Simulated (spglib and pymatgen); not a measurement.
Simulated powder pattern, Cu Kα1, λ = 1.54056 Å (kinematic, ideal powder, no thermal factors, no anomalous dispersion; the 14 strongest lines at most, above 1 %, up to 2θ = 90°):

```csv
2θ (°),I/Imax (%)
26.50,23
30.34,100
31.04,53
31.63,20
37.93,48
38.42,25
40.42,27
43.27,22
53.28,12
54.20,22
56.99,16
60.70,16
60.96,15
77.67,15
```

### Question
Pick the candidate that matches the pattern.
A. GaP, F-43m (No. 216), a = b = c = 5.4516 Å, α = β = γ = 90.00°
B. CeGa, Cmcm (No. 63), a = 4.4592 Å, b = 11.3061 Å, c = 4.1786 Å, α = β = γ = 90.00°
C. Ce5Ga3, I4/mcm (No. 140), a = b = 11.8202 Å, c = 5.7063 Å, α = β = γ = 90.00°
D. GaSe, R3m, hexagonal axes (No. 160), a = b = 3.7742 Å, c = 26.1141 Å, α = β = 90.00°, γ = 120.00°

### Answer
B, CeGa, Cmcm (No. 63), a = 4.4592 Å, b = 11.3061 Å, c = 4.1786 Å, α = β = γ = 90.00°

Other candidates: Ce5Ga3, DFT-relaxed, Materials Project mp-542328; GaSe, DFT-relaxed, Materials Project mp-11342; GaP, DFT-relaxed, Materials Project mp-2490.

Structure: Materials Project mp-1018276, relaxed with DFT. Worked out with spglib and pymatgen to 0.01 Å.
